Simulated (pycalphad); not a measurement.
Source of the numbers: pycalphad with the COST 507 light-alloy database (1999); pressure 1 atm. The database dates from 1999; later assessments differ in places, in temperatures and in the compounds included. Kinetics are ignored, which matters at the lower temperatures.

Molar enthalpy of Al-3.64Li-2.94Mg (at.%) in equilibrium (SER reference):

```csv
T (°C),H (kJ/mol),phases
827,32.85,liquid
777,31.27,liquid
727,29.68,liquid
677,28.09,liquid
652,27.30,liquid
627,18.27,fcc + liquid
602,15.63,fcc
577,14.83,fcc
527,13.27,fcc
477,11.75,fcc
427,10.27,fcc
377,8.82,fcc
327,7.40,fcc
277,6.00,fcc
227,4.44,fcc + ALLI
177,2.92,fcc + ALLI + ALMG_BETA
127,1.35,fcc + ALLI + ALMG_BETA
77,-0.11,fcc + ALLI + ALMG_BETA
```

Cooling from 652 °C to 602 °C, across the freezing range, releases 11.7 kJ/mol, or 446 J/g. The slope is 32 J/(mol K) in the liquid and 32 J/(mol K) just below the solidus, where it includes any heat of precipitation. Liquidus 646 °C, solidus 610 °C. Changes were sought between steps of 25 K, so a narrower field can be missed.

Database names, with the compositions (at.%) that they take in these runs: ALLI: Al 52 Li 47; ALMG_BETA: Al 61 Mg 39.
